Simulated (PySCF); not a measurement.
CH6O3Si2, SMILES C(=O)[SiH2][SiH](O)O.

The structure is a stationary point at B3LYP-D3(BJ)/def2-SVP. The structure was generated by enumeration, and PubChem lists no compound with its InChIKey, so it may never have been made. The values are those of a single conformer.

Two levels are set side by side: PBE/def2-TZVP (PySCF) and M06-2X/def2-TZVP (PySCF). Same geometry, gas phase. Differences are taken from unrounded values.

```tsv
quantity	M06-2X	PBE	PBE minus M06-2X
orbital gap (eV)	7.77	2.84	-4.93
highest occupied level (eV)	-8.63	-5.95	2.68
lowest empty level (eV)	-0.86	-3.11	-2.25
dipole moment (D)	2.04	1.59	-0.45
mean polarisability (bohr³)	73.1	78.6	5.6
```

PBE's occupied levels lie high since its potential decays too fast outside the molecule; exact exchange lowers them and widens the gap. Loosely held outer electrons make PBE densities more polarisable. Differences between two approximate levels are no errors against the true value.

Rough cost on one machine, each run with all the roots and properties that it gave: M06-2X against PBE about 4 times.
